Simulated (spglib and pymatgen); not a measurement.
Simulated powder pattern, Fe Kα, λ = 1.93735 Å (kinematic, ideal powder, no thermal factors, no anomalous dispersion; the 14 strongest lines at most, above 1 %, up to 2θ = 90°):

```tsv
2θ (°)	I/Imax (%)
30.55	32
31.23	72
32.83	72
35.40	100
39.09	68
56.12	28
58.78	39
60.28	57
60.84	43
62.82	46
63.43	23
66.51	26
67.64	20
70.88	18
```

Which structure gives this pattern?
(A) BaF2, Fm-3m (No. 225), a = b = c = 6.2257 Å, α = β = γ = 90.00°
(B) NaF, Fm-3m (No. 225), a = b = c = 4.5718 Å, α = β = γ = 90.00°
(C) KF, Fm-3m (No. 225), a = b = c = 5.3088 Å, α = β = γ = 90.00°
(D) YF3, Pnma (No. 62), a = 6.3882 Å, b = 6.8562 Å, c = 4.3554 Å, α = β = γ = 90.00°

D, YF3, Pnma (No. 62), a = 6.3882 Å, b = 6.8562 Å, c = 4.3554 Å, α = β = γ = 90.00°

Other candidates: BaF2, DFT-relaxed, Materials Project mp-1029; KF, DFT-relaxed, Materials Project mp-463; NaF, DFT-relaxed, Materials Project mp-682.

The structure is the DFT-relaxed one (GGA, GGA+U or r2SCAN) of Materials Project entry mp-2416. (spglib and pymatgen; tolerance 0.01 Å.)
